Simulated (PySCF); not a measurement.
Gas-phase reaction: Cu2 + 2 HI → 2 CuI + H2

Computed with PySCF (xtb for GFN2) and rigid-rotor harmonic-oscillator thermochemistry at 1 bar. † marks an energy on the PBE0/def2-TZVP geometry and frequencies; other levels use their own. MP2 and CCSD(T) freeze the core. All species are closed-shell singlets. I: scalar-relativistic def2 core potential, no spin-orbit coupling. Cu: all electrons, no relativistic terms. MP2 isn't extrapolated to the basis-set limit; its ΔH°(298 K) is -239.0 kJ in def2-SVP and -212.1 kJ in def2-TZVPP. CCSD(T) isn't extrapolated to the basis-set limit; its ΔH°(298 K) is -202.4 kJ in def2-SVP and -187.2 kJ in def2-TZVPP. The harmonic model lacks anharmonicity and excited electronic states, which grow with temperature; levels with a mode under 35 cm⁻¹ are left out. Warning, large T1 diagnostic: Cu2 (CCSD(T)/def2-TZVPP†).

| level | ΔE electronic, kJ | ΔH°(298 K), kJ | ΔS°(298 K), J/K | ΔG°(1400 K), kJ |
|---|---|---|---|---|
| BLYP/def2-TZVP† | -144 | -143 | -13 | -132 |
| CCSD(T)/def2-TZVPP† | -188 | -187 | -13 | -176 |
| GFN2-xTB | -79 | -82 | -9 | -76 |
| M06-2X/def2-TZVP† | -219 | -217 | -13 | -206 |
| MP2/def2-SVP† | -240 | -239 | -13 | -228 |
| PBE/def2-SVP | -164 | -163 | -11 | -153 |
| PBE/def2-TZVP† | -158 | -156 | -13 | -145 |
| PBE0/def2-QZVP† | -195 | -194 | -13 | -182 |
| ωB97M-V/def2-TZVP† | -204 | -202 | -13 | -191 |
ΔH° is lowest at MP2/def2-SVP† and highest at GFN2-xTB. No reference value is set beside these.
